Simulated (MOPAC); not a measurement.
MOPAC input (PM3):

```
PM3 FORCE THERMO(298,298) PRECISE LET CHARGE=1 GEO-OK AUX(PRECISION=9) THREADS=1
HBN

B     0.00000000 1   -0.00000000 1   -0.80352073 1
N    -0.00000000 1    0.00000000 1    0.38208693 1
H     0.00000000 1   -0.00000000 1    1.35929727 1
```

**Question.** Which zero-point energy does it print?

**Answer.** 9.96 kcal/mol, from the harmonic wavenumbers of PM3.
